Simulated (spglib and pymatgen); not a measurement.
```
Sr(Sb3Ru)4
1.0
   -4.67763     4.67763     4.67763
    4.67763    -4.67763     4.67763
    4.67763     4.67763    -4.67763
Sr Sb Ru
1 12 4
Direct
  0.00000   0.00000   0.00000
  0.15896   0.34321   0.50217
  0.84104   0.65679   0.49783
  0.84104   0.34321   0.18425
  0.15896   0.65679   0.81575
  0.50217   0.15896   0.34321
  0.49783   0.84104   0.65679
  0.18425   0.84104   0.34321
  0.81575   0.15896   0.65679
  0.34321   0.50217   0.15896
  0.65679   0.49783   0.84104
  0.34321   0.18425   0.84104
  0.65679   0.81575   0.15896
  0.00000   0.00000   0.50000
  0.50000   0.50000   0.50000
  0.00000   0.50000   0.00000
  0.50000   0.00000   0.00000
```

Q: Give the reciprocal lattice vectors (with 2π) and the volume of the Brillouin zone.

A: rows in 1/Å:
```
0.0000  0.6716  0.6716
0.6716  0.0000  0.6716
0.6716  0.6716  0.0000
```

Zone volume 0.6059 Å⁻³.

Q: How many irreducible k-points remain of a Γ-centred 7×7×7 mesh, with time reversal?

A: 24 of 343.

Coordinates from mp-22775 of the Materials Project (computed, not measured). (spglib and pymatgen; tolerance 0.01 Å.)
